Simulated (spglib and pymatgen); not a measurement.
Space group P2₁/c (No. 14); a = 5.671 Å, b = 10.106 Å, c = 9.700 Å, α = 90.00°, β = 92.83°, γ = 90.00°

| atom | site | symmetry | x | y | z |
|---|---|---|---|---|---|
| Ba | 4e | 1 | 0.7385 | 0.1817 | 0.0015 |
| V | 4e | 1 | 0.1949 | 0.1118 | 0.3107 |
| Zn | 4e | 1 | 0.3035 | 0.3995 | 0.1893 |
| F | 4e | 1 | 0.1124 | 0.5577 | 0.1206 |
| F | 4e | 1 | 0.6358 | 0.4464 | 0.1284 |
| F | 4e | 1 | 0.4790 | 0.2080 | 0.2536 |
| F | 4e | 1 | 0.1103 | 0.0409 | 0.1323 |
| F | 4e | 1 | 0.2588 | 0.1922 | 0.4977 |
| F | 4e | 1 | 0.0213 | 0.2791 | 0.2507 |
| F | 4e | 1 | 0.3885 | 0.4582 | 0.3759 |

Primitive lattice vectors (Å):
```
 5.6714   0.0000   0.0000
 0.0000  10.1056   0.0000
-0.4785   0.0000   9.6884
```

Compute the reciprocal basis b1, b2, b3 (a_i·b_j = 2π δ_ij).

rows in 1/Å:
```
1.1079  0.0000  0.0547
0.0000  0.6218  0.0000
0.0000  0.0000  0.6485
```

Zone volume 0.4467 Å⁻³.

How many irreducible k-points remain of a Γ-centred 4×3×3 mesh, with time reversal?

14 of 36.

Structure: Materials Project mp-1047908, relaxed with DFT. Analysis: spglib and pymatgen, 0.01 Å.
